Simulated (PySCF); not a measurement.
Gas-phase reaction: InH₂Cl + H₂ ⇌ InH₃ + HCl

Energies from PySCF (xtb for GFN2), thermal terms from the rigid-rotor harmonic-oscillator model, ideal gas at 1 bar. † marks an energy on the PBE0/def2-TZVP geometry and frequencies; other levels use their own. MP2 freezes the core. All species are closed-shell singlets. In: scalar-relativistic def2 core potential, no spin-orbit coupling. InH₂Cl, InH₃: computed as isolated molecules; such fragments, hydroxides, amides, oligomers or adducts are transient or little studied in the gas. MP2 isn't extrapolated to the basis-set limit.

```csv
level,"ΔH°(298 K), kJ"
GFN2-xTB,127
MP2/def2-TZVPP†,119
r2SCAN/def2-TZVP†,___
LDA/def2-TZVP†,___
ωB97M-V/def2-TZVP†,114
```

Question: Fill in the missing entries.

Answer: 
- r2SCAN/def2-TZVP†, ΔH°(298 K), kJ: 122
- LDA/def2-TZVP†, ΔH°(298 K), kJ: 106
